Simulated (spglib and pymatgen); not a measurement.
Simulated powder pattern, Fe Kα, λ = 1.93735 Å (kinematic, ideal powder, no thermal factors, no anomalous dispersion; the 14 strongest lines at most, above 1 %, up to 2θ = 90°):

```
2θ (°)  I/Imax (%)
------  ----------
37.34           14
40.24          100
43.17           29
43.47           35
43.93           25
44.21           13
45.54           13
46.99           10
47.85           21
49.73          8.6
69.32           11
71.44           11
76.57           18
88.93          9.8
```

Problem. Which structure gives this pattern?
(A) Y6InCo2, Immm (No. 71), a = 9.5539 Å, b = 9.7192 Å, c = 10.0116 Å, α = β = γ = 90.00°
(B) Y(CoB)4, P4₂/nmc, origin choice 1 (No. 137), a = b = 4.9989 Å, c = 6.9797 Å, α = β = γ = 90.00°
(C) Y11In9Ni4, Cmmm (No. 65), a = 14.3894 Å, b = 21.6192 Å, c = 3.6512 Å, α = β = γ = 90.00°
(D) Y6CoI10, P-1 (No. 2), a = 7.6635 Å, b = 9.5393 Å, c = 9.6613 Å, α = 107.45°, β = 97.05°, γ = 104.70°

Solution. A, Y6InCo2, Immm (No. 71), a = 9.5539 Å, b = 9.7192 Å, c = 10.0116 Å, α = β = γ = 90.00°

Other candidates: Y11In9Ni4, DFT-relaxed, Materials Project mp-865689; Y(CoB)4, DFT-relaxed, Materials Project mp-1105964; Y6CoI10, DFT-relaxed, Materials Project mp-1106074.

Coordinates from mp-1207941 of the Materials Project (computed, not measured). By spglib and pymatgen, symprec 0.01 Å.
